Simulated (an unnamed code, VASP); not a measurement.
**NiTeS (1T NiSTe monolayer): VASP beside the unnamed code**

Wanted: the spread between two codes on one cell, functional and k mesh. Of the first pair: The structure shown is the start of the unnamed-code relaxation below; VASP solves that cell, so the two are compared at the walk's first step.

Program: the unnamed code. Level of theory: plane waves, with VASP 6.6.1 beside it; PBE. Results are calculated unless marked as measured.

### 1. The structure

The cell holds 3 atoms: 1 Ni, 1 S and 1 Te. Its edges and angles: a = 3.368 Å, b = 3.368 Å, c = 15.800 Å, α = 90.0°, β = 90.0°, γ = 120.0°. As first built, before any earlier steps moved the atoms or strained the cell (in the runner's words): own sheet built from covalent radii; start for a relaxation. Vacuum lies along c.

### 2. The unnamed code: relaxation, PBE

The unnamed code runs on its default PAW (the set named soft_2) files.

The two programs are compared at the cell with which this relaxation starts, whose forces are those of its first step.

Contents of input.yaml:

```yaml
crystal:
  lattice:
    - [3.36826, 0.0, 0.0]
    - [-1.68413, 2.916999, 0.0]
    - [0.0, 0.0, 15.8]
  atoms:
    - { symbol: Ni, position: [0.0, 0.0, 0.51173881] }
    - { symbol: S, position: [0.33333333, 0.66666667, 0.5826336] }
    - { symbol: Te, position: [0.66666667, 0.33333333, 0.40562759] }
kpoints:
  mp_grid: { grid: [6, 6, 1] }
scf:
  occupations: { method: fermi_dirac, width: 0.05 }
  max_iter: 100
hamiltonian:
  xc: pbe
relax:
  adjacent_minimum: "off"
  f_tol: 0.05
  max_steps: 40
  cell: { fix: [c, alpha, beta] }
```

Run with:

```bash
> dft run input.yaml --threads 4 --pin off --max-ram 10240MiB --backend cpu --events-out ev --progress --plain --runs-dir out
```

Numbers of over 12 decimals in the logs are rounded to 6 here.

The log of the run:

```text
Engine: dft, x86_64-unknown-linux-gnu
Pseudopotentials: kind: paw
Pseudopotential: Ni, paw, valence charge 18, recommended cutoff 420 eV (normal), Ni.paw
Pseudopotential: S, paw, valence charge 6, recommended cutoff 420 eV (normal), S.paw
Pseudopotential: Te, paw, valence charge 16, recommended cutoff 420 eV (normal), Te.paw
Functional definition: PBE
  parameter kappa = 0.804
  parameter beta = 0.066725
  exchange = pbe_x(kappa = kappa, mu = beta*pi^2/3)
  correlation = pbe_c(beta = beta)
Crystal: 3 atoms, lattice volume = 155.238 Å³
Basis set: ecut = 420 eV, 3041 PW (Γ), exchange–correlation on 48×48×216 points (8 copies of the dense FFT grid, shifted against one another)
Bands: 24, of which v1, the nominal top of the filled ones, is band 20 counted from 1 (19 counted from 0)
Symmetry: 6 space group operations
Space group: P3m1 (ITA 156), of the structure as read, at distance tolerance 5.4e-5 Å
k-points: 7 of 36 (time reversal used)
Non-local potential: Ni, projectors of the file, l = 0: 3, l = 1: 2, l = 2: 3, l = 3: 1
Non-local potential: S, projectors of the file, l = 0: 2, l = 1: 2, l = 2: 2
Non-local potential: Te, projectors of the file, l = 0: 2, l = 1: 2, l = 2: 2, l = 3: 2
PAW form: soft (Blöchl's): semilocal exchange-correlation on the pseudo side does not see the compensation charge
PAW one-centre angular grid: Ni, 590 points (default); XC on 64 Gauss nodes
PAW one-centre angular grid: S, 110 points (default); XC on 64 Gauss nodes
PAW one-centre angular grid: Te, 590 points (default); XC on 64 Gauss nodes
Initial density: superposition of atomic densities (neutral atoms: chi_scale 0, normalization atom), corrected by the library's trained network
Initial wavefunctions: pseudopotential atomic-orbital guess
Functional: x = pbe(κ = 0.804, μ = 0.219515), c = pbe(β = 0.066725)
SCF iter   1: F=—  HF=-13722.029940 eV  |F-HF|=—  |Δ(HF+E_count)|=         —  Δρ=2.19e-3  dr2=3.55e-2  ethr=1.77e-3  ⟨swp⟩=8.3  Hψ=920  notcnv=0
preconditioner: auto → LDOS  [insulator: Δε(μ)=0.322 eV  Ē_g=7.785 eV  σ=0.050 eV  W_gap=0.51  n_scr=16 (ndim 8)  ℏωp=14.0 eV  f_vac=0.601  D(μ)=3.50/eV (n_scr^D=10)  ε∞_Penn≈4.2  β→1.0]
SCF iter   2: F=—  HF=-13722.029347 eV  |F-HF|=—  |Δ(HF+E_count)|=   5.93e-4  Δρ=2.12e-3  dr2=6.29e-3  ethr=8.86e-5  ⟨swp⟩=2.4  Hψ=308  notcnv=0
SCF iter   3: F=—  HF=-13722.029055 eV  |F-HF|=—  |Δ(HF+E_count)|=   2.92e-4  Δρ=1.87e-3  dr2=6.05e-3  ethr=1.57e-5  ⟨swp⟩=2.9  Hψ=355  notcnv=0
SCF iter   4: F=—  HF=-13722.028267 eV  |F-HF|=—  |Δ(HF+E_count)|=   7.88e-4  Δρ=2.88e-4  dr2=2.88e-4  ethr=1.51e-5  ⟨swp⟩=2.0  Hψ=250  notcnv=0
SCF iter   5: F=—  HF=-13722.028242 eV  |F-HF|=—  |Δ(HF+E_count)|=   2.56e-5  Δρ=7.06e-5  dr2=2.08e-5  ethr=7.20e-7  ⟨swp⟩=2.0  Hψ=207  notcnv=0
SCF iter   6: F=—  HF=-13722.028256 eV  |F-HF|=—  |Δ(HF+E_count)|=   1.39e-5  Δρ=3.74e-5  dr2=3.19e-6  ethr=5.20e-8  ⟨swp⟩=2.0  Hψ=236  notcnv=0
SCF iter   7: F=—  HF=-13722.028257 eV  |F-HF|=—  |Δ(HF+E_count)|=   1.51e-6  Δρ=1.17e-5  dr2=1.74e-7  ethr=7.97e-9  ⟨swp⟩=2.4  Hψ=236  notcnv=0
SCF iter   8: F=-13722.028257 eV  HF=-13722.028257 eV  |F-HF|=2.14e-8  |Δ(HF+E_count)|=   1.44e-7  Δρ=1.83e-6  dr2=4.85e-9  ethr=2.50e-10  ⟨swp⟩=5.1  Hψ=669  notcnv=0
SCF 1 converged in 8 iterations: F = -13722.028257 eV  dr2 = 4.85e-9
  greatest PAW one-centre occupation: 1.000 electrons in one spin orbital (limit 2), on the Ni atom at site 0 (counted from 0), in its partial waves of l = 1
relax step   1: F+E_penalty+E_count = -13722.02825724 eV  Δ(F+E_penalty+E_count) = +0.000e0 eV  max|allowed force component| = 2.689e-1 eV/Å  Δτ_max = 0.0000 Å  P = +1.522 GPa  Ω = 155.238 Å³  fix = [c, alpha, beta]  reactions: c +0.730 GPa  (8 SCF iters, dr2 threshold 1.00e-7 eV, accepted)
[...]
relax step   5: F+E_penalty+E_count = -13722.11089060 eV  Δ(F+E_penalty+E_count) = -1.403e-2 eV  max|allowed force component| = 4.357e-1 eV/Å  Δτ_max = 0.1466 Å  P = +0.450 GPa  Ω = 176.710 Å³  energy of the carried Pulay correction = -1.418e-3 eV  fix = [c, alpha, beta]  reactions: c +0.669 GPa  (7 SCF iters, dr2 threshold 3.00e-7 eV, accepted)
[...]
relax step   6: F+E_penalty+E_count = -13722.12923202 eV  Δ(F+E_penalty+E_count) = -1.834e-2 eV  max|allowed force component| = 8.130e-2 eV/Å  Δτ_max = 0.0700 Å  P = -0.118 GPa  Ω = 173.628 Å³  energy of the carried Pulay correction = -1.226e-3 eV  fix = [c, alpha, beta]  reactions: c -0.156 GPa  (7 SCF iters, dr2 threshold 3.00e-7 eV, accepted)
[...]
relax step   7: F+E_penalty+E_count = -13722.12964839 eV  Δ(F+E_penalty+E_count) = -4.164e-4 eV  max|allowed force component| = 3.120e-2 eV/Å  Δτ_max = 0.0105 Å  P = -0.005 GPa  Ω = 173.770 Å³  energy of the carried Pulay correction = -1.235e-3 eV  fix = [c, alpha, beta]  reactions: c +0.004 GPa  (5 SCF iters, dr2 threshold 3.00e-7 eV, accepted)
[...]
relax step   8: F+E_penalty+E_count = -13722.13159324 eV  Δ(F+E_penalty+E_count) = -1.945e-3 eV  max|allowed force component| = 3.149e-2 eV/Å  Δτ_max = 0.0000 Å  P = +0.014 GPa  Ω = 173.770 Å³  fix = [c, alpha, beta]  reactions: c +0.007 GPa  stress off target by 1.71e-2 GPa on what of the cell is left free  SCF on the basis re-selected at this cell (its energy is not comparable with the rows above)  (9 SCF iters)
basis re-selected at this cell: Δ(F+E_penalty+E_count) = -1.945e-3 eV, ΔP = +0.018 GPa vs the last step (what re-selecting the basis moved, of the pressure what is left beyond the Pulay correction that the steps carried, after the strain that the cell walked since its last selection, with what the two solves' SCF thresholds leave and, on support functions, any second-order correction that the steps lacked; it is no m [...]
SCF converged after 9 iterations
Free energy (F): -13722.131593 eV
Harris-Foulkes:  -13722.131593 eV  (|F-HF|=4.73e-11)
Internal energy: -13722.127028 eV  (E = F + TS)
E sigma→0 (E₀):  -13722.129311 eV
Entropy (-TS):   -0.004565 eV (-1.522 meV/atom)
Fermi energy:    0.353126 eV
--- Per-component energies (eV) ---
  E_band       = -1053.856212
  E_kinetic    = 568.751993
  E_local      = -26254.530312  (includes V_loc(G=0)·N_el)
  E_nonlocal   = 352.947686
  E_hartree    = 12744.076725
  E_xc         = -305.544343
  E_vxc        = -300.052448  (∫ρ·V_xc dr)
  E_paw        = -6891.802489  (= ΣΔE_a)
  E_vpaw       = -909.126761  (= ΣTr[D̂ρ^β])
  E_aug_tail   = 0.000306  (compensation charges beyond the density's cutoff)
  E_ewald      = 6063.973405
  E_smearing   = -0.004565  (= −TS)
  E_closure    = -0.000000  (closes the sum)
  Σ components = -13722.131593   (vs F -13722.131593, Δ=0.00e0)
--- Forces (eV/Å), atoms counted from 1 ---
  atom   1  Ni     0.00000000     0.00000000    -0.03148695
  atom   2  S      0.00000000    -0.00000000     0.02475411
  atom   3  Te     0.00000000    -0.00000000     0.00673195
  max |Σ_I F_I| component: 8.79e-7 eV/Å
--- Stress (GPa, compression-positive) ---
        0.017126       0.000000       0.000000
       -0.000000       0.017126       0.000000
        0.000000       0.000000       0.006548
  P = ⅓ Tr σ = 0.0136 GPa (0.136 kbar)
--- Relaxed structure (7 steps of the walk, 7 accepted, 1 SCFs on fresh bases) ---
  F+E_penalty+E_count = -13722.13159324 eV   max|allowed force component| = 3.149e-2 eV/Å   (the final SCF, on the basis selected at the relaxed cell)
  cell:  # Å, volume = 173.7696 Å³
    - [3.563634, 0, 0]
    - [-1.781817, 3.086197, 0]
    - [0, 0, 15.8]
  atoms:
    - { symbol: Ni, position: [-1.6275123135720753e-18, 0, 0.508614] }
    - { symbol: S, position: [0.333333, 0.666667, 0.576115] }
    - { symbol: Te, position: [0.666667, 0.333333, 0.415272] }
```

It took 5.3 s on 4 threads of AMD EPYC 9R14 (Zen 4), shared host; peak memory 0.51 GiB.

### 3. VASP: single point, PBE, start cell, pair 1

The same cell, functional, mesh and smearing now go to VASP, with its own data sets.

Lines of VASP's logs that name or quote its potential files are left out.

Contents of INCAR:

```
SYSTEM = NiTeS
PREC = Accurate
ENCUT = 520
EDIFF = 1E-06
NELM = 120
ISMEAR = -1
SIGMA = 0.05
LREAL = .FALSE.
ALGO = Normal
GGA = PE
NBANDS = 17
LASPH = .TRUE.
LORBIT = 11
LWAVE = .FALSE.
LCHARG = .FALSE.
ISIF = 2
GGA_COMPAT = .FALSE.
```

Contents of POSCAR:

```
NiTeS
1.0
    3.3682600000      0.0000000000      0.0000000000
   -1.6841300000      2.9169990000      0.0000000000
    0.0000000000      0.0000000000     15.8000000000
Ni S Te
1 1 1
Direct
    0.0000000000      0.0000000000      0.5117387975
    0.3333333333      0.6666666667      0.5826336076
    0.6666666667      0.3333333333      0.4056275949
```

Contents of KPOINTS:

```
Automatic mesh
0
Gamma
6 6 1
0 0 0
```

Potentials, in the order of the species: Ni, S and Te (PBE family, release 64).

Run with:

```bash
> mpirun -np 1 vasp_std
```

The log of the run:

```text
[banner, memory and clock lines left out]
running    1 mpi-ranks, on    1 nodes
 distrk:  each k-point on    1 cores,    1 groups
 distr:  one band on    1 cores,    1 groups

 POSCAR found type information on POSCAR NiS Te
 POSCAR found :  3 types and       3 ions
 LDA part: xc-table for (Slater+PW92), standard interpolation
 POSCAR, INCAR and KPOINTS ok, starting setup
 FFT: planning ... GRIDC
 FFT: planning ... GRID_SOFT
 FFT: planning ... GRID
 WAVECAR not read
 entering main loop
       N       E                     dE             d eps       ncg     rms          rms(c)
DAV:   1     0.140025546415E+03    0.14003E+03   -0.82482E+03   238   0.104E+03
DAV:   2    -0.425833229451E+00   -0.14045E+03   -0.13472E+03   283   0.228E+02
DAV:   3    -0.145746606694E+02   -0.14149E+02   -0.13935E+02   282   0.787E+01
DAV:   4    -0.150330441752E+02   -0.45838E+00   -0.45694E+00   347   0.156E+01
DAV:   5    -0.150451317661E+02   -0.12088E-01   -0.12085E-01   346   0.213E+00    0.168E+01
DAV:   6    -0.201193984171E+02   -0.50743E+01   -0.47798E+01   257   0.150E+02    0.278E+01
DAV:   7    -0.138530554594E+02    0.62663E+01   -0.96984E+00   311   0.717E+01    0.102E+01
DAV:   8    -0.132612421671E+02    0.59181E+00   -0.71985E+00   343   0.609E+01    0.651E+00
DAV:   9    -0.130345662002E+02    0.22668E+00   -0.21294E+00   320   0.254E+01    0.201E+00
DAV:  10    -0.130191125075E+02    0.15454E-01   -0.19728E-01   329   0.337E+00    0.121E+00
DAV:  11    -0.130198341070E+02   -0.72160E-03   -0.12241E-02   304   0.781E-01    0.126E+00
DAV:  12    -0.130199218912E+02   -0.87784E-04   -0.47851E-04   355   0.151E-01    0.128E+00
DAV:  13    -0.130197049291E+02    0.21696E-03   -0.13619E-03   311   0.190E-01    0.985E-01
DAV:  14    -0.130173240158E+02    0.23809E-02   -0.71835E-03   297   0.136E+00    0.362E-01
[...]
DAV:  22    -0.130169313830E+02    0.27571E-05   -0.19468E-05   260   0.201E-02    0.525E-02
DAV:  23    -0.130169523124E+02   -0.20929E-04   -0.54105E-05   271   0.463E-02    0.421E-02
DAV:  24    -0.130169631050E+02   -0.10793E-04   -0.23885E-06   264   0.106E-02    0.400E-02
DAV:  25    -0.130169687896E+02   -0.56846E-05   -0.14620E-06   231   0.100E-02    0.202E-02
DAV:  26    -0.130169745997E+02   -0.58102E-05   -0.30642E-06   279   0.101E-02    0.806E-03
DAV:  27    -0.130169757789E+02   -0.11791E-05   -0.40455E-07   251   0.410E-03    0.544E-03
DAV:  28    -0.130169775732E+02   -0.17943E-05   -0.83259E-08   205   0.243E-03    0.337E-03
DAV:  29    -0.130169781844E+02   -0.61125E-06   -0.12295E-07   224   0.190E-03
   1 F= -.13016978E+02 E0= -.13004618E+02  d E =-.247209E-01
```

Parts of OUTCAR (step 3):

```text
ion  position               nearest neighbor table
   1  0.000  0.000  0.512-   2 2.24   2 2.24   2 2.24   3 2.57   3 2.57   3 2.57
   2  0.333  0.667  0.583-   1 2.24   1 2.24   1 2.24
   3  0.667  0.333  0.406-   1 2.57   1 2.57   1 2.57

  LATTYP: Found a hexagonal cell.
 ALAT       =     3.3682600000
 C/A-ratio  =     4.6908492812

 Subroutine GETGRP returns: Found  6 space group operations
 (whereof  6 operations were pure point group operations)

The static configuration has the point symmetry C_3v.

 Found      7 irreducible k-points:

   k-points           NKPTS =      7   k-points in BZ     NKDIM =      7   number of bands    NBANDS=     17

   dimension x,y,z NGX =    28 NGY =   28 NGZ =  120
   dimension x,y,z NGXF=    56 NGYF=   56 NGZF=  240

   ENCUT  =  520.0 eV  38.22 Ry    6.18 a.u.   6.26  6.26 29.38*2*pi/ulx,y,z

   NELECT =      22.0000    total number of electrons

 k-points in reciprocal lattice and weights: Automatic mesh
   0.00000000  0.00000000  0.00000000       0.028
   0.16666667  0.00000000  0.00000000       0.167
   0.33333333  0.00000000  0.00000000       0.167
   0.50000000  0.00000000  0.00000000       0.083
   0.16666667  0.16666667  0.00000000       0.167
   0.33333333  0.16666667  0.00000000       0.333
   0.33333333  0.33333333  0.00000000       0.056

 average (electrostatic) potential at core
       1 -92.4166       2 -92.2067       3 -95.4330

 E-fermi :  -0.3030

 k-point     1 :       0.0000    0.0000    0.0000
  band No.  band energies     occupation
    ...
      5      -4.3046      2.00000
      6      -3.0544      2.00000
      7      -2.8136      2.00000
      8      -2.8136      2.00000
      9      -1.1442      2.00000
     10       0.3822      0.00000
     11       0.3822      0.00000
     12       2.3449      0.00000
     13       2.3449      0.00000
     14       3.4529      0.00000
    ...

 k-point     2 :       0.1667    0.0000    0.0000
  band No.  band energies     occupation
    ...
      6      -3.1274      2.00000
      7      -2.8856      2.00000
      8      -2.8226      2.00000
      9      -1.4029      2.00000
     10      -0.6027      1.99502
     11      -0.0794      0.02257
     12       0.3923      0.00000
     13       1.8246      0.00000
     14       3.9492      0.00000
     15       5.1079      0.00000
    ...

 k-point     3 :       0.3333    0.0000    0.0000
  band No.  band energies     occupation
    ...
      7      -2.9803      2.00000
      8      -2.8274      2.00000
      9      -2.2076      2.00000
     10      -1.6451      2.00000
     11      -1.1288      2.00000
     12       0.0846      0.00086
     13       1.2998      0.00000
     14       4.2580      0.00000
     15       5.1244      0.00000
     16       5.7714      0.00000
    ...

  Total        1.7971836      1.7971839      0.6785022      0.0000000     -0.0000000     -0.0000000
  in kB       18.5482976     18.5483011      7.0026576      0.0000000     -0.0000000     -0.0000000
  external PRESSURE =      14.6997521 kB  Pullay stress =       0.0000000 kB

  energy-cutoff  :      520.00
  volume of cell :      155.24
      direct lattice vectors                 reciprocal lattice vectors
     3.368260000  0.000000000  0.000000000     0.296889195  0.171409041  0.000000000
    -1.684130000  2.916999000  0.000000000     0.000000000  0.342818081  0.000000000
     0.000000000  0.000000000 15.800000000     0.000000000  0.000000000  0.063291139

 POSITION                                       TOTAL-FORCE (eV/Angst)
 -----------------------------------------------------------------------------------
      0.00000      0.00000      8.08547        -0.000000      0.000000     -0.013032
     -0.00000      1.94467      9.20561         0.000000     -0.000000      0.258129
      1.68413      0.97233      6.40892         0.000000      0.000000     -0.245096
 -----------------------------------------------------------------------------------
    total drift:                               -0.000000      0.000001     -0.000777

  FREE ENERGIE OF THE ION-ELECTRON SYSTEM (eV)
  ---------------------------------------------------
  free  energy   TOTEN  =       -13.0169781844 eV

  energy  without entropy=      -12.9922573056  energy(sigma->0) =      -13.00461775

 total charge
# of ion       s       p       d       tot
------------------------------------------
    1        0.471   0.589   8.364   9.424
    2        1.366   2.270   0.000   3.636
    3        1.407   1.881   0.064   3.352
--------------------------------------------------
tot          3.244   4.740   8.428  16.412

[... 3 further parts left out ...]
```

This run has no spin polarisation, so a moment on Ni, if there is one, isn't seen.

### 4. Side by side

Known differences besides the potentials themselves: the data sets hold 40 valence electrons in the unnamed code (on its default PAW (the set named soft_2) files) and 22 in VASP; the cutoff is 420 eV in the unnamed code and 520 eV in VASP. Total energies have different zeros and are not compared.

Forces (eV/Å; atoms numbered as in POSCAR):

```tsv
atom	unnamed code x, y, z	VASP x, y, z
Ni1	0.000, 0.000, -0.021	0.000, 0.000, -0.013
S2	0.000, 0.000, 0.269	0.000, 0.000, 0.258
Te3	0.000, 0.000, -0.248	0.000, 0.000, -0.245
```

The forces differ by 4.6 meV/Å r.m.s., which is 3.9 % of the r.m.s. force of 0.119 eV/Å (both taken over all components). Where the cell holds vacuum, a pressure given here is an average over it and none of the material.

### 5. The unnamed code: relaxation, PBE

This run makes the geometry at which the two programs are then compared.

The structure compared here is the end of the unnamed-code relaxation.

This is the run of step 2 again, met here at its other cell.

### 6. VASP: single point, PBE, cell relaxed in part, pair 2

The same cell, functional, mesh and smearing now go to VASP, with its own data sets.

Edit INCAR of step 3 so:

```diff
@@ -2,3 +2,3 @@
 PREC = Accurate
-ENCUT = 520
+ENCUT = 600
 EDIFF = 1E-06
```

Contents of POSCAR:

```
NiTeS
1.0
    3.5636336206      0.0000000000      0.0000000000
   -1.7818168103      3.0861972452      0.0000000000
    0.0000000000      0.0000000000     15.8000000000
Ni S Te
1 1 1
Direct
    0.0000000000      0.0000000000      0.5086137195
    0.3333333333      0.6666666667      0.5761146587
    0.6666666667      0.3333333333      0.4152716218
```

KPOINTS is that of step 3.

Run with:

```bash
> mpirun -np 1 vasp_std
```

The log of the run:

```text
[... set-up lines as in an earlier step ...]
 entering main loop
       N       E                     dE             d eps       ncg     rms          rms(c)
DAV:   1     0.143876796762E+03    0.14388E+03   -0.87235E+03   238   0.114E+03
DAV:   2     0.147187387719E+01   -0.14240E+03   -0.13655E+03   290   0.226E+02
DAV:   3    -0.147571259563E+02   -0.16229E+02   -0.15965E+02   298   0.830E+01
DAV:   4    -0.152714117009E+02   -0.51429E+00   -0.51385E+00   340   0.164E+01
[...]
DAV:  23    -0.131138584712E+02   -0.41438E-05   -0.12286E-07   226   0.155E-03    0.108E-03
DAV:  24    -0.131138596920E+02   -0.12209E-05   -0.35516E-08   233   0.814E-04    0.494E-04
DAV:  25    -0.131138600082E+02   -0.31619E-06   -0.14940E-08   209   0.770E-04
   1 F= -.13113860E+02 E0= -.13111612E+02  d E =-.449528E-02
```

OUTCAR, selected parts (step 6):

```text
  Total       -0.0140358     -0.0140358     -0.0399208      0.0000000      0.0000000     -0.0000000
  in kB       -0.1294115     -0.1294115     -0.3680747      0.0000000      0.0000000     -0.0000000
  external PRESSURE =      -0.2089659 kB  Pullay stress =       0.0000000 kB

 POSITION                                       TOTAL-FORCE (eV/Angst)
 -----------------------------------------------------------------------------------
      0.00000      0.00000      8.03610        -0.000000     -0.000000     -0.016838
     -0.00000      2.05746      9.10261        -0.000000      0.000000      0.001769
      1.78182      1.02873      6.56129         0.000000     -0.000000      0.015069
 -----------------------------------------------------------------------------------
    total drift:                               -0.000000      0.000000      0.000888

  FREE ENERGIE OF THE ION-ELECTRON SYSTEM (eV)
  ---------------------------------------------------
  free  energy   TOTEN  =       -13.1138600082 eV

  energy  without entropy=      -13.1093647291  energy(sigma->0) =      -13.11161237

[... 1 part as in an earlier step ...]

[... 2 further parts left out ...]
[key lines of the parts left out:]
E-fermi :  -0.8901
```

(Part 1 of 2 ends here.)

[Lines on the potential files, build, host, timing and source positions are cut from VASP's logs without a mark.]

[Logs are printed without paths, hosts, clocks, repeated set-up lines and the standing remarks that a program may print on its own settings, such as how far it seeks lower states.]

[Hosts, paths, dates, database ids (printed as entryN), source tags and the programs' standing remarks are cut or masked in the printed files.]

[VASP runs that did not converge can be left out without a line of their own.]
